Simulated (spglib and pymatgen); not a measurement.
Here is the system:

```
CsEr2Cu3Se5
1.0
    2.05917    -7.35063     0.00000
    2.05917     7.35063     0.00000
    0.00000     0.00000    17.27301
Cs Er Cu Se
2 4 6 10
Direct
  0.06116   0.93884   0.75000
  0.93884   0.06116   0.25000
  0.80795   0.19205   0.59149
  0.19205   0.80795   0.40851
  0.19205   0.80795   0.09149
  0.80795   0.19205   0.90851
  0.34443   0.65557   0.75000
  0.65557   0.34443   0.25000
  0.58324   0.41676   0.96678
  0.41676   0.58324   0.03322
  0.41676   0.58324   0.46678
  0.58324   0.41676   0.53322
  0.76190   0.23810   0.75000
  0.23810   0.76190   0.25000
  0.56201   0.43799   0.38786
  0.43799   0.56201   0.61214
  0.43799   0.56201   0.88786
  0.56201   0.43799   0.11214
  0.83065   0.16935   0.42978
  0.16935   0.83065   0.57022
  0.16935   0.83065   0.92978
  0.83065   0.16935   0.07022
```

Task: What is the symmetry of this crystal? Give space group, standard cell and sites.

Result: Orthorhombic, point group mmm, Pearson symbol oS44; the primitive cell holds 22 atoms. Sites, in one of the equivalent choices of origin:

Space group Cmcm (No. 63); a = 4.1183 Å, b = 14.7013 Å, c = 17.2730 Å, α = β = γ = 90.00°

```json
[
 {"atom": "Cs", "site": "4c", "symmetry": "m2m", "x": "0.0000", "y": "0.0612", "z": "0.7500"},
 {"atom": "Er", "site": "8f", "symmetry": "m..", "x": "0.0000", "y": "0.1921", "z": "0.0915"},
 {"atom": "Cu", "site": "4c", "symmetry": "m2m", "x": "0.0000", "y": "0.6556", "z": "0.2500"},
 {"atom": "Cu", "site": "8f", "symmetry": "m..", "x": "0.0000", "y": "0.4168", "z": "0.0332"},
 {"atom": "Se", "site": "4c", "symmetry": "m2m", "x": "0.0000", "y": "0.2381", "z": "0.2500"},
 {"atom": "Se", "site": "8f", "symmetry": "m..", "x": "0.0000", "y": "0.5620", "z": "0.1121"},
 {"atom": "Se", "site": "8f", "symmetry": "m..", "x": "0.0000", "y": "0.1694", "z": "0.5702"}
]
```

Coordinates from mp-542482 of the Materials Project (computed, not measured). (spglib and pymatgen; tolerance 0.01 Å.)
